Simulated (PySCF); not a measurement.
Gas-phase reaction: SnH4 + 6 F ⇌ SnF2 + 4 HF

Energies from PySCF, thermal terms from the rigid-rotor harmonic-oscillator model, ideal gas at 1 bar. † marks an energy on the PBE0/def2-TZVP geometry and frequencies. CCSD(T) freezes the core. Open shells (unrestricted): F (multiplicity 2, electronic degeneracy 6); the rest are closed-shell singlets. Spin-orbit splitting is ignored; it lowers the true energy and changes the entropy of F. B3LYP is the form with VWN-RPA correlation. Sn: scalar-relativistic def2 core potential, no spin-orbit coupling. CCSD(T) isn't extrapolated to the basis-set limit; its ΔH°(298 K) is -1978.3 kJ in def2-SVP and -2151.0 kJ in def2-TZVPP. The harmonic model lacks anharmonicity and excited electronic states, which grow with temperature; levels with a mode under 35 cm⁻¹ are left out.

ΔH° and ΔS° at 298 K: B3LYP/def2-TZVP† -2171 kJ, -215 J/K; BLYP/def2-TZVP† -2258 kJ, -215 J/K; CCSD(T)/def2-SVP† -1978 kJ, -215 J/K.

With the heat capacities included, give log10 K (1 bar) at 500, 600, 800, 1600, 1800 K from B3LYP/def2-TZVP†, BLYP/def2-TZVP†, CCSD(T)/def2-SVP†.


```tsv
T (K)	B3LYP/def2-TZVP†	BLYP/def2-TZVP†	CCSD(T)/def2-SVP†
500	215.5	224.6	195.4
600	177.7	185.2	160.9
800	130.2	135.9	117.6
1600	58.6	61.4	52.3
1800	50.6	53.1	45.0
```
